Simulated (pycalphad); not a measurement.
Computed with pycalphad from the COST 507 light-alloy database (1999), at 1 atm. The database dates from 1999; later assessments differ in places, in temperatures and in the compounds included. Amounts are mole fractions of atoms. Diffusion is slow at the low end, where real alloys seldom reach equilibrium.

Problem. Give the equilibrium state of Al-37.2Mn (at.%) at 257 °C.

Solution. AL8MN5_D810, fraction 0.704, with 41.6 Mn at.%; AL11MN4, fraction 0.296, with 26.7 Mn at.%.

Problem. Give the equilibrium state of Al-37.2Mn (at.%) at 1097 °C.

Solution. LIQUID, fraction 0.511, with 32.0 Mn at.%; AL8MN5_D810, fraction 0.489, with 42.6 Mn at.%.

Database names, with the compositions (at.%) that they take in these runs: AL8MN5_D810: Al 57-63 Mn 37-43; AL11MN4: Al 73 Mn 27.
